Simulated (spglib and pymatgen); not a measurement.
Cs2SbF5: orthorhombic, a = 6.6356 Å, b = 14.2000 Å, c = 7.1601 Å, α = 90.00°, β = 90.00°, γ = 90.00°.

Question: Give the spacings of the planes (-1 -1 2) and (3 -1 -1) and the angle between them.

Answer: d(-1 -1 2) = 3.076 Å, d(3 -1 -1) = 2.090 Å, angle between normals 131.1°; both lie in the zone [354].

Question: Compute d for (2 -2 3) and (102) and their interplanar angle.

Answer: d(2 -2 3) = 1.869 Å, d(102) = 3.151 Å, angle between normals 16.9°; both lie in the zone [-4 -1 2].

Question: Give the spacings of the planes (322) and (3 -1 1) and the angle between them.

Answer: d(322) = 1.819 Å, d(3 -1 1) = 2.090 Å, angle between normals 27.4°; both lie in the zone [4 3 -9].

Structure: Materials Project mp-1214796, relaxed with DFT. Worked out with spglib and pymatgen to 0.01 Å.
